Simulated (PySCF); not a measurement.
Gas-phase reaction: GaCl + HCl ⇌ GaHCl2

Computed with PySCF and rigid-rotor harmonic-oscillator thermochemistry at 1 bar. † marks an energy on the PBE0/def2-TZVP geometry and frequencies. CCSD(T) freezes the core. All species are closed-shell singlets. Ga: all electrons, no relativistic terms. GaHCl2: computed as isolated molecules; such fragments, hydroxides, amides, oligomers or adducts are transient or little studied in the gas. CCSD(T) isn't extrapolated to the basis-set limit; its ΔH°(298 K) is -117.9 kJ in def2-SVP and -114.7 kJ in def2-TZVPP. The harmonic model lacks anharmonicity and excited electronic states, which grow with temperature; levels with a mode under 35 cm⁻¹ are left out.

```
level                ΔE electronic, kJ  ΔH°(298 K), kJ  ΔS°(298 K), J/K  ΔG°(1000 K), kJ
-------------------  -----------------  --------------  ---------------  ---------------
CCSD(T)/def2-SVP†                 -118            -118             -127                7
CCSD(T)/def2-TZVPP†               -115            -115             -127               10
r2SCAN/def2-TZVP†                 -123            -123             -127                2
LDA/def2-TZVP†                    -126            -125             -127                0
ωB97M-V/def2-TZVP†                -106            -105             -127               19
```
ΔH° is lowest at LDA/def2-TZVP† and highest at ωB97M-V/def2-TZVP†. No reference value is set beside these.
